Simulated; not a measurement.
# Phonons of Ir-Zn stack of (100) layers, part 2 of 3

The plan: relax Ir-Zn stack of (100) layers, check its phonons, and, if the lattice is stable, compute its Eliashberg function and ρ(T).

DFT PBEsol, scalar-relativistic, plane waves, PAW.

So far: Set-up; Rough relaxation.

## 3. Relaxation

Lattice constant and positions set the bands and the force constants, so the cell is relaxed first.

input.yaml

```yaml
crystal:
  lattice:
    - [2.5664681063, 0.0, 0.0]
    - [0.0, 2.5664681063, 0.0]
    - [0.0, 0.0, 27.7257976725]
  atoms:
    - { symbol: Ir, position: [0.0, 0.0, 0.1992857161] }
    - { symbol: Zn, position: [0.5, 0.5, 0.2682535826] }
  periodic: [true, true, false]
kpoints:
  mp_grid: { grid: [12, 12, 1] }
hamiltonian:
  xc: pbesol
scf:
  occupations: { method: gaussian, width: 0.1 }
output:
  forces: true
  stress: true
  eigenvalues: true
  write_density: true
  write_potential: true
  elf: true
  volumetric_format: npy
relax:
  adjacent_minimum: "off"
  f_tol: 0.005
  max_steps: 80
  cell: { stress_2d_tol: 0.02 }
```

The run is started by

```sh
dft run input.yaml --threads 4 --pin off --max-ram 16384MiB --backend cpu --events-out ev --progress --plain --runs-dir out
```

Numbers of over 12 decimals in the logs are rounded to 6 here.

Output:

```text
[the first part of the log is left out]
  E_xc         = -400.817226
  E_vxc        = -350.308313  (∫ρ·V_xc dr)
  E_paw        = -10878.010548  (= ΣΔE_a)
  E_vpaw       = -627.783369  (= ΣTr[D̂ρ^β])
  E_aug_tail   = -0.000302  (compensation charges beyond the density's cutoff)
  E_ewald      = 30002.764348
  E_core_change = 1.062640  (= ΣΔE_core)
  E_smearing   = -0.015603  (= −TS)
  E_closure    = -0.000000  (closes the sum)
  Σ components = -15078.049110   (vs F -15078.049110, Δ=0.00e0)
--- Forces (eV/Å), atoms counted from 1 ---
  atom   1  Ir    -0.00000000     0.00000000     0.00006650
  atom   2  Zn     0.00000000    -0.00000000    -0.00006611
  max |Σ_I F_I| component: 3.89e-7 eV/Å
--- 2D stress c σ (N/m, compression-positive) ---
       -0.002168       0.000000      -0.000000
        0.000000      -0.002168       0.000000
       -0.000000       0.000000      -0.000000
  P = ½ c Tr σ = -0.0022 N/m
--- Band table (eV; the first three rows and the last of 28) ---
[...]
--- Relaxed structure (4 steps of the walk, 4 accepted, 1 SCFs on fresh bases) ---
[...]
cell:  # Å, volume = 181.6434 Å³
    - [2.559574, 0, 0]
    - [0, 2.559574, 0]
    - [0, 0, 27.7257976725]
  atoms:
    - { symbol: Ir, position: [-1.0233260824104759e-18, 0, 0.198798] }
    - { symbol: Zn, position: [0.5, 0.5, 0.268741] }
```

The job ended after 20 s (4 threads of Arm Neoverse V2, shared host; peak memory 0.5 GiB; 77 s of CPU time).

The steps of the relaxation:

```tsv
step	energy less that of the first step (eV)	largest force component (eV/Å)	volume (Å³)
1	0.0000	0.0929	182.62
2	-0.0009	0.0287	182.40
3	-0.0014	0.0012	181.54
4	-0.0013	0.0001	181.64
5	-0.0012	0.0001	181.64
```

The log counts 1 steps on a newly chosen plane-wave basis, not all of them marked here; energy and pressure can jump at such steps.

```tsv
cell as run	before	after	change
a (Å)	2.566	2.560	-0.3 %
b (Å)	2.566	2.560	-0.3 %
```

The atoms that moved most (Å, along periodic axes as changes of fractional coordinates times the final cell, across vacuum about the mean position):

```tsv
atom	dx	dy	dz	length
Ir1	0.000	0.000	-0.014	0.014
Zn2	0.000	0.000	0.014	0.014
```

Final coordinates:

```
Ir Zn
1.0
     2.55957    0.00000    0.00000
     0.00000    2.55957    0.00000
     0.00000    0.00000   27.72580
Ir Zn
1 1
Cartesian
  0.0000 0.0000 5.5118
  1.2798 1.2798 7.4511
```

ELF in the ca plane at fractional y = 0.000, with atoms of Ir within 0.2 Å of it. It is the smooth field of the valence electrons, not physical close to the nuclei.

Values, 5 rows by 16 columns, each cell a mean:
```
0.00 0.00 0.01 0.11 0.34 0.61 0.45 0.29 0.27 0.12 0.02 0.00 0.00 0.00 0.00 0.00
0.00 0.00 0.01 0.09 0.27 0.41 0.32 0.29 0.33 0.17 0.02 0.00 0.00 0.00 0.00 0.00
0.00 0.00 0.01 0.08 0.30 0.33 0.31 0.28 0.34 0.18 0.02 0.00 0.00 0.00 0.00 0.00
0.00 0.00 0.01 0.09 0.28 0.53 0.36 0.29 0.31 0.15 0.02 0.00 0.00 0.00 0.00 0.00
0.00 0.00 0.01 0.11 0.37 0.56 0.49 0.28 0.26 0.11 0.02 0.00 0.00 0.00 0.00 0.00
```
Columns run along c (16.0 Å, from fractional 0.00 to 0.58 of the cell), rows up along a (2.6 Å). Atoms in or near the plane, at fractional coordinates: Ir at (0.20, 0.00).

Electrostatic potential energy in the ca plane at fractional y = 0.000, with atoms of Ir within 0.2 Å of it. With pseudopotentials it is smooth inside the atoms' cores, unlike the true potential.

Values in eV, 5 rows by 16 columns, each cell a mean:
```
  1   1   0   0 -13 -56 -27  -3  -2  -1  -1  -1  -1  -1  -1  -1
  1   1   0   0  -5 -28 -11  -6  -3  -1  -1  -1  -1  -1  -1  -1
  1   1   0   0  -3 -11  -6  -7  -3  -1  -1  -1  -1  -1  -1  -1
  1   1   0   0  -8 -43 -17  -5  -3  -1  -1  -1  -1  -1  -1  -1
  1   1   0   0 -16 -58 -30  -3  -2  -1  -1  -1  -1  -1  -1  -1
```
Columns run along c (16.0 Å, from fractional 0.00 to 0.58 of the cell; values clipped at the 3rd and 97th percentile), rows up along a (2.6 Å). Atoms in or near the plane, at fractional coordinates: Ir at (0.20, 0.00).

Valence density in the ca plane at fractional y = 0.000, with atoms of Ir within 0.2 Å of it. It is the smooth field of the valence electrons, not physical close to the nuclei.

Values in e/Å³, 5 rows by 16 columns, each cell a mean:
```
0.0 0.0 0.0 0.0 0.7 6.5 1.8 0.2 0.1 0.0 0.0 0.0 0.0 0.0 0.0 0.0
0.0 0.0 0.0 0.0 0.2 1.6 0.6 0.2 0.1 0.0 0.0 0.0 0.0 0.0 0.0 0.0
0.0 0.0 0.0 0.0 0.2 0.6 0.4 0.3 0.1 0.0 0.0 0.0 0.0 0.0 0.0 0.0
0.0 0.0 0.0 0.0 0.4 3.2 0.9 0.2 0.1 0.0 0.0 0.0 0.0 0.0 0.0 0.0
0.0 0.0 0.0 0.0 0.9 7.8 2.4 0.2 0.1 0.0 0.0 0.0 0.0 0.0 0.0 0.0
```
Columns run along c (16.0 Å, from fractional 0.00 to 0.58 of the cell), rows up along a (2.6 Å). Atoms in or near the plane, at fractional coordinates: Ir at (0.20, 0.00).

The relaxation ends with a largest force component of 6.6e-5 eV/Å.

## 4. Tight relaxation

No force is left; the cell is relaxed once more with another smearing and tight thresholds.

input.yaml, the sections that differ from step 3:

```yaml
crystal:
  lattice:
    - [2.5595743136, 0.0, 0.0]
    - [0.0, 2.5595743136, 0.0]
    - [0.0, 0.0, 27.7257976725]
  atoms:
    - { symbol: Ir, position: [0.0, 0.0, 0.1987981679] }
    - { symbol: Zn, position: [0.5, 0.5, 0.2687411308] }
  periodic: [true, true, false]
scf:
  occupations: { method: methfessel_paxton, width: 0.2 }
relax:
  adjacent_minimum: "off"
  f_tol: 0.001
  max_steps: 60
  cell: { stress_2d_tol: 0.002 }
# kpoints, hamiltonian, output: as in step 3
```

Output:

```text
[the first part of the log is left out]
  E_xc         = -400.825308
  E_vxc        = -350.319600  (∫ρ·V_xc dr)
  E_paw        = -10878.023641  (= ΣΔE_a)
  E_vpaw       = -627.804153  (= ΣTr[D̂ρ^β])
  E_aug_tail   = -0.000304  (compensation charges beyond the density's cutoff)
  E_ewald      = 29993.856694
  E_core_change = 1.062640  (= ΣΔE_core)
  E_smearing   = -0.004100  (= −TS)
  E_closure    = 0.000000  (closes the sum)
  Σ components = -15078.042668   (vs F -15078.042668, Δ=0.00e0)
--- Forces (eV/Å), atoms counted from 1 ---
  atom   1  Ir    -0.00000000     0.00000000     0.00007736
  atom   2  Zn     0.00000000    -0.00000000    -0.00007734
  max |Σ_I F_I| component: 2.76e-8 eV/Å
--- 2D stress c σ (N/m, compression-positive) ---
       -0.000548      -0.000000      -0.000000
       -0.000000      -0.000548      -0.000000
       -0.000000      -0.000000      -0.000000
  P = ½ c Tr σ = -0.0005 N/m
--- Band table (eV; the first three rows and the last of 28) ---
[...]
--- Relaxed structure (4 steps of the walk, 4 accepted, 1 SCFs on fresh bases) ---
[...]
cell:  # Å, volume = 181.7449 Å³
    - [2.560289, 0.0, 0]
    - [0.0, 2.560289, 0.0]
    - [0, 0.0, 27.7257976725]
  atoms:
    - { symbol: Ir, position: [0, 0.0, 0.198859] }
    - { symbol: Zn, position: [0.500000, 0.500000, 0.268680] }
```

Run time: 21 s. Hardware: 4 threads; peak memory 0.5 GiB.

Little changed from the start: no atom moved by 0.005 Å and no cell edge by 0.1 %.

Valence density in the ca plane at fractional y = 0.000, with atoms of Ir within 0.2 Å of it. It is the smooth field of the valence electrons, not physical close to the nuclei.

Values in e/Å³, 5 rows by 16 columns, each cell a mean:
```
0.0 0.0 0.0 0.0 0.7 6.5 1.9 0.2 0.1 0.0 0.0 0.0 0.0 0.0 0.0 0.0
0.0 0.0 0.0 0.0 0.2 1.6 0.6 0.2 0.1 0.0 0.0 0.0 0.0 0.0 0.0 0.0
0.0 0.0 0.0 0.0 0.2 0.6 0.4 0.3 0.1 0.0 0.0 0.0 0.0 0.0 0.0 0.0
0.0 0.0 0.0 0.0 0.4 3.2 0.9 0.2 0.1 0.0 0.0 0.0 0.0 0.0 0.0 0.0
0.0 0.0 0.0 0.0 0.8 7.8 2.4 0.2 0.1 0.0 0.0 0.0 0.0 0.0 0.0 0.0
```
Columns run along c (16.0 Å, from fractional 0.00 to 0.58 of the cell), rows up along a (2.6 Å). Atoms in or near the plane, at fractional coordinates: Ir at (0.20, 0.00).

Electrostatic potential energy in the ca plane at fractional y = 0.000, with atoms of Ir within 0.2 Å of it. With pseudopotentials it is smooth inside the atoms' cores, unlike the true potential.

Ten even steps from '0' (-58 eV) to '9' (1 eV), each cell a mean:
```
99999999999973000379999999999999999999999999
99999999999985101589999999999999999999999999
99999999999998656889889999999999999999999999
99999999999999888898889999999999999999999999
99999999999998767898889999999999999999999999
99999999999986313689999999999999999999999999
99999999999983000489999999999999999999999999
99999999999972000279999999999999999999999999
```
Columns run along c (16.0 Å, from fractional 0.00 to 0.58 of the cell; values clipped at the 3rd and 97th percentile), rows up along a (2.6 Å). Atoms in or near the plane, at fractional coordinates: Ir at (0.20, 0.00).

ELF in the ca plane at fractional y = 0.000, with atoms of Ir within 0.2 Å of it. It is the smooth field of the valence electrons, not physical close to the nuclei.

Ten even steps from '0' (0.00) to '9' (0.64), each cell a mean:
```
00000000012358989855444432100000000000000000
00000000012346898654444442100000000000000000
00000000012344565444445543200000000000000000
00000000002345554444445553210000000000000000
00000000012345554444445543200000000000000000
00000000012345787554444543100000000000000000
00000000012347999755444432100000000000000000
00000000012459969855444332100000000000000000
```
Columns run along c (16.0 Å, from fractional 0.00 to 0.58 of the cell), rows up along a (2.6 Å). Atoms in or near the plane, at fractional coordinates: Ir at (0.20, 0.00).

## 5. Phonons: q 2×2×1, k 6×6×1

Before any scattering is computed, the phonons show whether the structure is a minimum.

input.yaml

```yaml
crystal:
  lattice:
    - [2.5602894987, 0.0, 0.0]
    - [0.0, 2.5602894987, 0.0]
    - [0.0, 0.0, 27.7257976725]
  atoms:
    - { symbol: Ir, position: [0.0, 0.0, 0.1988591029] }
    - { symbol: Zn, position: [0.5, 0.5, 0.2686801958] }
  periodic: [true, true, false]
kpoints:
  mp_grid: { grid: [6, 6, 1] }
hamiltonian:
  xc: pbesol
scf:
  occupations: { method: methfessel_paxton, width: 0.2 }
output:
  eigenvalues: true
phonons:
  method: dfpt
  qmesh: [2, 2, 1]
  temperatures: { t_max: 1000, t_step: 50 }
  qpath:
    path: [[0.0, 0.0, 0.0], [0.0, 0.5, 0.0], [0.5, 0.5, 0.0], [0.0, 0.0, 0.0]]
    npoints: 10
```

Output:

```text
[...]
Crystal: 2 atoms, lattice volume = 181.745 Å³
Basis set: ecut = 420 eV, 3577 PW (Γ), exchange–correlation on 36×36×384 points (8 copies of the dense FFT grid, shifted against one another)
Bands: 19, of which v1, the nominal top of the filled ones, is band 15 counted from 1 (14 counted from 0)
Symmetry: 8 space group operations
k-points: 10 of 36
[...]
SCF iter   1: F=—  HF=-15077.976302 eV  |F-HF|=—  |Δ(HF+E_count)|=         —  Δρ=6.70e-3  dr2=6.24e-2  ethr=1.77e-3  ⟨swp⟩=12.7  Hψ=1794  notcnv=0
[...]
SCF iter  11: F=-15077.963433 eV  HF=-15077.963433 eV  |F-HF|=2.47e-10  |Δ(HF+E_count)|=   2.96e-9  S|Δr|=    0.00e0  Δρ=3.27e-8  dr2=2.04e-12  ethr=1.00e-12  ⟨swp⟩=15.5  Hψ=1925  notcnv=0
SCF 1 converged in 11 iterations: F = -15077.963433 eV  dr2 = 2.04e-12
[...]
phonons: the bands overlap, so this run is a metal and interpolates without the dipole-dipole term. If the crystal is really an insulator or semiconductor, its LO-TO splitting is missing
NSCF: frozen V_eff on 10 k-points
WARN: eigensolver did not converge (k=0): 1 band(s) unlocked after 2 eigensolves, warm-restarted (20 sweeps on the last) at ethr=1.59e-12 eV (storage-precision floor; scheduled 1.00e-12 eV) (lowest unlocked band 18, counted from 0; max residual 2.31e-5 eV among the unlocked bands, 2.31e-5 eV over every band; other slots of this pass that fall short are told together in one closing line; warning suppressed until the next SCF loop or pass starts)
WARN: eigensolver did not converge in 5 slots of this pass, the one above among them; of largest residual over every band (k=1): 1 band(s) unlocked (lowest unlocked band 18, counted from 0; max residual 9.99e-5 eV among the unlocked bands, 9.99e-5 eV over every band); of lowest unlocked band (k=0): band 18
[...]
DFPT response loops at q = (0, 0, 0) (fractional): preconditioner auto → none (partly filled bands, converged f_vac=0.775); β = 0.50; Broyden in place of MSR1
[...]
SCF converged after 11 iterations
Stability not checked: this state was not tested for a lower state beside it, because cold or Methfessel-Paxton smearing, or corrected tetrahedra, fill the levels in a way that the test cannot read (fill_not_monotonic; see scf.lower_state_search)
Free energy (F): -15077.963433 eV
[...]
Internal energy: -15077.949047 eV  (E = F + TS)
E sigma→0 (E₀):  -15077.959837 eV
Entropy (-TS):   -0.014387 eV (-7.193 meV/atom)
Fermi energy:    -5.130122 eV
Step filling:    the computed levels leave a gap of 0.0513 eV = 0.3 smearing widths at the electron count; against every level under it full and every level over it empty, smearing changes F+E_penalty+E_count by -6.662 meV and its σ→0 estimate by -3.065 meV
[...]
--- Band table (eV; the first three rows and the last of 10) ---
  k-point 0: bands = [... 11 lower, -10.6168, -7.1652, -5.1183, -5.1183, -4.8880, -3.5423, -0.8019, 0.2217]
  k-point 1: bands = [... 11 lower, -9.6363, -7.0786, -6.5535, -5.0019, -4.3604, -3.1384, -0.1473, 0.8304]
  k-point 2: bands = [... 11 lower, -8.3572, -6.8320, -5.7081, -5.4079, -4.7548, -1.8140, 0.1376, 1.7964]
  k-point 9: bands = [... 11 lower, -8.5112, -5.6546, -1.8466, -1.8466, -1.4152, 0.6315, 3.0498, 3.3168]
--- Phonons (Γ-DFPT): 4 representative perturbations + reference (Σ response iterations 19) ---
  ASR residual: 2.840e-5 → 0.000e0 eV/Å²; symmetrization residual: 2.366e-5 eV/Å²
  ASR residual per site (eV/Å²): 2.84e-5 1.81e-5
  Γ frequencies (cm⁻¹): 0.00 0.00 0.00 95.55 95.55 180.62
--- Phonons (arbitrary-q DFPT): 3 irreducible q on the 2×2×1 mesh ---
  q = [0.0000, 0.0000, 0.0000] (star 1, of the zone-centre solve; hermiticity 8.08e-6, symmetrization 7.76e-13): -0.00 -0.00 0.00 95.55 95.55 180.62
  q = [0.0000, -0.5000, 0.0000] (star 2, 6 solved perturbations on 16 of 36 k-point pairs; hermiticity 1.29e-6, symmetrization 3.98e-9): -51.87 60.67 90.13 92.72 169.91 225.00
  q = [-0.5000, -0.5000, 0.0000] (star 1, 4 solved perturbations in 52 linear systems a pass and spin channel, the states on 16 of 36 k-point pairs; hermiticity 6.77e-7, symmetrization 1.15e-9): -132.23 -132.23 136.03 168.33 196.73 196.73
  sum rule: each row above includes the acoustic sum rule's correction from the zone centre's row sums; it moved no ω² by more than (0.27 cm⁻¹)²
  mesh force constants: q→R imaginary residual 1.48e-17; ASR residual 2.840e-5 → 0.000e0 eV/Å²; symmetrization residual 5.329e-15 eV/Å²
  interpolated dispersion: 31 rows × 6 modes
  density of states and harmonic sums: on the 24×24×1 q-mesh, interpolated from the force constants of a 2×2×1 supercell (no non-analytic term)
  largest difference from the sums on the solved wave vectors: F 9.94e-2 eV, S 1.34e-4 and C_V 3.50e-5 eV/K
  zero-point energy: 0.037193 eV/cell   skipped modes (ω ≤ 0): 127, of them read as no rigid motion or as one in doubt: 124 (1.347e0 modes/cell left out, lowest -132.23 cm⁻¹)   left out of the sums: 2.25e-1 of the cell's modes: C_V's classical limit lies that fraction below 3 k_B per atom; for a crystal, a wire or a layer, F and S can be off by more, and a phonons.interpolated_qmesh denser along its periods is the remedy for the sampling
```

Elapsed: 22 s, on 4 threads; peak memory 0.7 GiB.

In the SCF lines HF is the Harris–Foulkes energy and dr2 the Hartree energy of the density residual, in eV; the loop may stop once dr2 is under the threshold and the program's other checks hold. Hψ counts applications of the Hamiltonian.

Numbers from this step:

| Item | Value |
| --- | --- |
| share of imaginary modes in the plain interpolation between solved wavevectors | 0.2268 |
| highest frequency, solved or plainly interpolated | 225 cm⁻¹ |

Solved on the 2×2×1 mesh alone; all other wavevectors are interpolated. Phonon branches along the path, in cm⁻¹:

```tsv
point	branch 1	branch 2	branch 3	branch 4	branch 5	branch 6
Γ	0	0	0	96	96	181
halfway	-37	35	80	88	165	181
X	-52	61	90	93	170	225
halfway	-100	-48	131	143	149	214
M	-132	-132	136	168	197	197
halfway	-50	-22	88	152	156	177
Γ	0	0	0	96	96	181
```

The phonon branches as a text plot (rows in cm⁻¹):

```
    218 |            *************
    203 |           *             **************
    188 |*      ****                  ***  *********            *
    173 | ******  **********        ** ****       **************
    158 |      ***          ***** *****    *****    ***
    143 |                        *******************   **
    128 |    **                ***              **       **
    113 |  **                 ***                 **       ***
     98 |****     *************                               ***
     84 |    *****     ***  **                      ***
     69 |      *  ******* **  *                        **
     54 |    **   **     *                               **
     39 |  **   **             **                      *******
     24 | *    *                                              **
      9 |
     -6 |**                                                     *
    -21 | *****                                     ************
    -35 |      *****
    -50 |           ********     *                  ***
    -65 |                   **                    **
    -80 |                     *   **              **
    -95 |                      ***              **
   -110 |                         ****       ***
   -125 |                           *********
         Γ               X               M                      Γ
```

Lowest modes at the softest wavevector of the mesh. The modes at q = (0.500, 0.500, 0.000) (shares of kinetic energy by element, %) (negative means imaginary):

```tsv
mode	frequency (cm⁻¹)	Ir %	Zn %
1	-132.2	100	0
2	-132.2	100	0
3	136.0	0	100
4	168.3	100	0
5	196.7	0	100
6	196.7	0	100
```

Displacements in mode 2 (-132.2 cm⁻¹), the largest set to 1, in the home cell:
```
Ir1 1.00 0.00 0.00
Zn2 0.00 0.12 0.00
```

Displacements in mode 6 (196.7 cm⁻¹), the largest set to 1, in the home cell:
```
Ir1 -0.04  0.04  0.00
Zn2 -1.00  0.92  0.00
```

Among the solved wavevectors the lowest mode, translations apart, is -132 cm⁻¹, imaginary.

[end of part 2 of 3]

[Logs are printed without paths, hosts, clocks, repeated set-up lines and the standing remarks that a program may print on its own settings, such as how far it seeks lower states.]

[Hosts, paths, dates, database ids (printed as entryN), source tags and the programs' standing remarks are cut or masked in the printed files.]
